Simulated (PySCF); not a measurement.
Gas-phase reaction: 2 S2O + SF6 → 3 SF2 + 2 SO

Energies from PySCF, thermal terms from the rigid-rotor harmonic-oscillator model, ideal gas at 1 bar. The comparison is the NASA 1993 polynomial table, which mixes measured and estimated data. After a fit of one offset per element over all species, the range-separated, M06-2X, PBE0/def2-QZVP and CCSD(T)/def2-TZVPP enthalpies, where run, lie to one side of the table for S2O (+20 kJ/mol): a fault of the table's entry, another state or a shared error of the levels is possible; this was not checked at source. † marks an energy on the PBE0/def2-TZVP geometry and frequencies; other levels use their own. Open shells (unrestricted): SO (multiplicity 3); the rest are closed-shell singlets. The table's entry may be an old estimate for S2O, SF2, SO (not checked at source).

PBE0/def2-TZVP gives ΔH°(298 K) = 430.1 kJ.

**Question.** What does LDA/def2-TZVP† give, and where does the table lie?

**Answer.** LDA/def2-TZVP†: 617.7 kJ. Table: 453.5 kJ.
